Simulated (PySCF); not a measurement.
Calculation: TPSSh-D3(BJ)/def2-TZVP // BP86-D3(BJ)/def2-SVP in PySCF 2.14.0. All species are isolated molecules in the gas phase. One relaxed conformer stands for a flexible species; it need not be the lowest. 

Reference species: [Hf(NH2)4] (neutral, multiplicity 1).

* **HOMO–LUMO gap**: 5.79 eV
* **coordination number**: 4

Changed species: [Hf(OH)2(NH2)2] (2 of 4 OH replaced by NH2; the reference has 4 of 4 OH replaced by NH2).

### Question
What does the change do to the HOMO–LUMO gap and coordination number?

### Answer
the HOMO–LUMO gap decreases by 0.08 eV, to 5.71 eV; the coordination number hardly moves.
